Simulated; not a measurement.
The system is FePt (Tetraferroplatinum), space group P4/mmm.

```cif
data_structure
_symmetry_space_group_name_H-M 'P 1'
_symmetry_Int_Tables_number 1
_cell_length_a 2.7235
_cell_length_b 2.7235
_cell_length_c 7.4400
_cell_angle_alpha 90.000
_cell_angle_beta 90.000
_cell_angle_gamma 90.000
_cell_volume 55.19
loop_
_atom_site_label
_atom_site_type_symbol
_atom_site_fract_x
_atom_site_fract_y
_atom_site_fract_z
_atom_site_occupancy
Fe1 Fe 0.00000 0.00000 0.00000 1
Fe2 Fe 0.00000 0.00000 0.50000 1
Pt3 Pt 0.50000 0.50000 0.25000 1
Pt4 Pt 0.50000 0.50000 0.75000 1
```

Level of theory: PBEsol; plane-wave spin-polarised DFT, collinear, default PAW files, exchange couplings from one run's states. Run with cutoff 420 eV, 12×12×5 k-mesh, Fermi-Dirac occupations, smearing width 0.1 eV, search for lower states off, 12×12×5 mesh for the sums, bands up to c51, rigid moments, PAW set soft 2, starting moments 2.9 -2.9 0 0 μB. Functional: PBEsol. Couplings at rigid moments, which can miss size and sign. The cell is a database entry; whether it is the phase that this substance takes at low temperature was not checked, so the results belong to this structure alone. The program's own search for lower states was off in the run that this rests on.

In doubt: couplings from runs with rigid moments are approximate, which bears on exchange couplings and what follows from them.

Q: What does the calculation give for the J_ij?

The strongest coupling is positive, which favours parallel moments, and the two atoms that it joins are parallel in this run. The largest J_ij, 19.5 meV, joins Fe and Fe at 2.72 Å; values above a tenth of it reach out to 8.17 Å.

Table of the J_ij, nearest shells first. Convention: E = -sum over ordered pairs i != j of J_ij e_i.e_j, unit vectors, each pair twice; J > 0 favours parallel moments.

| from | to | distance (Å) | count | J_ij (meV) |
| --- | --- | --- | --- | --- |
| Fe1 | Fe | 2.72 | 4 | 19.5 |
| Fe1 | Fe | 3.72 | 2 | 11.9 |
| Fe1 | Fe | 3.85 | 4 | 1.28 |
| Fe1 | Fe | 4.61 | 8 | 3.45 |
| Fe1 | Fe | 5.35 | 8 | -7.53 |
| Fe1 | Fe | 5.45 | 4 | -5.55 |
| Fe1 | Fe | 6.09 | 8 | 1.28 |
| Fe1 | Fe | 6.60 | 8 | 0.742 |
| Fe1 | Fe | 7.14 | 16 | -0.366 |
| Fe1 | Fe | 7.44 | 2 | 1.05 |
| Fe1 | Fe | 7.70 | 4 | -0.164 |
| Fe1 | Fe | 7.92 | 8 | 0.683 |
| Fe1 | Fe | 8.17 | 4 | 2.49 |
| Fe1 | Fe | 8.38 | 8 | -0.542 |
| Fe1 | Fe | 8.55 | 8 | -0.0934 |
| Fe1 | Fe | 8.61 | 8 | -0.177 |
| Fe1 | Fe | 8.98 | 8 | -0.0899 |
| Fe1 | Fe | 9.22 | 8 | -0.481 |
| Fe1 | Fe | 9.38 | 16 | 0.0641 |
| Fe1 | Fe | 9.61 | 16 | 0.0042 |
| Fe1 | Fe | 9.82 | 8 | 0.154 |
| Fe1 | Fe | 10.50 | 16 | 0.0973 |
| Fe1 | Fe | 10.71 | 8 | 0.356 |
| Fe1 | Fe | 10.89 | 4 | 0.122 |
| Fe1 | Fe | 11.05 | 8 | -0.0088 |
| Fe1 | Fe | 11.16 | 2 | -0.335 |

Measured cost of this study's runs, whether or not they are used above (FePt), all on 4 threads of Arm Neoverse V2, shared host:

| run | level | atoms | k-mesh | cutoff | runs | wall time |
| --- | --- | --- | --- | --- | --- | --- |
| SCF, exchange couplings and bands, from a saved state | PBEsol, spin-polarised | 4 | 12×12×5 | 420 eV | 7 | 8.8 s to 23 min each |
| SCF, exchange couplings and bands, from a saved state | LDA, spin-polarised | 4 | 12×12×5 | 420 eV | 1 | 4.7 min |
| SCF, exchange couplings and bands, from a saved state (altered settings) | PBEsol, spin-polarised | 4 | 12×12×5 | 420 eV | 1 | 5.4 s |
| SCF, exchange couplings and bands, from a saved state | PBEsol, spin-polarised | 2 | 12×12×10 | 420 eV | 1 | 8.7 s |
| SCF (altered settings) | PBEsol, spin-polarised | 2 | 12×12×10 | 420 eV | 1 | 0.95 s |
| SCF, exchange couplings and bands, from a saved state | PBE, spin-polarised | 4 | 12×12×5 | 420 eV | 1 | 5.8 min |
| SCF and magnetic anisotropy, from a saved state | PBEsol, spin-polarised | 4 | 12×12×5 | 420 eV | 1 | 47 s |
| SCF, exchange couplings and bands, from a saved state | r2SCAN, spin-polarised | 4 | 12×12×5 | 500 eV | 1 | 41 s |
| SCF, exchange couplings and bands, from a saved state (altered settings) | PBEsol, spin-polarised | 4 | 12×12×5 | 200 eV | 1 | 11 s |

Each time is that of one step. Some steps read the files of earlier runs, which need not all be listed here.

[Logs and program files are shortened in this print: banners, set-up blocks, solver, clock and traceback lines can be left out without a mark of their own.]

[Logs are printed without paths, hosts, clocks, repeated set-up lines and the standing remarks that a program may print on its own settings, such as how far it seeks lower states.]

[Hosts, paths, dates, database ids (printed as entryN), source tags and the programs' standing remarks are cut or masked in the printed files.]

[Where a cell is said to come from a database of computed structures, the database is the Materials Project.]
